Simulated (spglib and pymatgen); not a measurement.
Simulated powder pattern, Cu Kα1, λ = 1.54056 Å (kinematic, ideal powder, no thermal factors, no anomalous dispersion; the 14 strongest lines at most, above 1 %, up to 2θ = 90°):

```json
[
 {"2θ (°)": "18.00", "I/Imax (%)": "26"},
 {"2θ (°)": "23.83", "I/Imax (%)": "100"},
 {"2θ (°)": "32.13", "I/Imax (%)": "67"},
 {"2θ (°)": "33.95", "I/Imax (%)": "21"},
 {"2θ (°)": "38.69", "I/Imax (%)": "14"},
 {"2θ (°)": "45.95", "I/Imax (%)": "12"},
 {"2θ (°)": "47.44", "I/Imax (%)": "57"},
 {"2θ (°)": "48.78", "I/Imax (%)": "15"},
 {"2θ (°)": "54.99", "I/Imax (%)": "12"},
 {"2θ (°)": "59.61", "I/Imax (%)": "17"},
 {"2θ (°)": "61.81", "I/Imax (%)": "11"},
 {"2θ (°)": "70.41", "I/Imax (%)": "13"},
 {"2θ (°)": "80.51", "I/Imax (%)": "11"},
 {"2θ (°)": "82.45", "I/Imax (%)": "11"}
]
```

**Question.** Pick the candidate that matches the pattern.
(A) VBiO4, C2/c (No. 15), a = 7.3379 Å, b = 11.7477 Å, c = 5.1774 Å, α = γ = 90.00°, β = 134.88°
(B) LaOF, R-3m, hexagonal axes (No. 166), a = b = 4.0423 Å, c = 20.1777 Å, α = β = 90.00°, γ = 120.00°
(C) VBrO, Pmmn, origin choice 1 (No. 59), a = 3.4282 Å, b = 3.7769 Å, c = 8.7053 Å, α = β = γ = 90.00°
(D) LaVO4, I4₁/amd, origin choice 1 (No. 141), a = b = 7.4619 Å, c = 6.5519 Å, α = β = γ = 90.00°

**Answer.** D, LaVO4, I4₁/amd, origin choice 1 (No. 141), a = b = 7.4619 Å, c = 6.5519 Å, α = β = γ = 90.00°

Other candidates: LaOF, DFT-relaxed, Materials Project mp-8111; VBiO4, DFT-relaxed, Materials Project mp-23506; VBrO, DFT-relaxed, Materials Project mp-27841.

Coordinates from mp-19162 of the Materials Project (computed, not measured). Worked out with spglib and pymatgen to 0.01 Å.
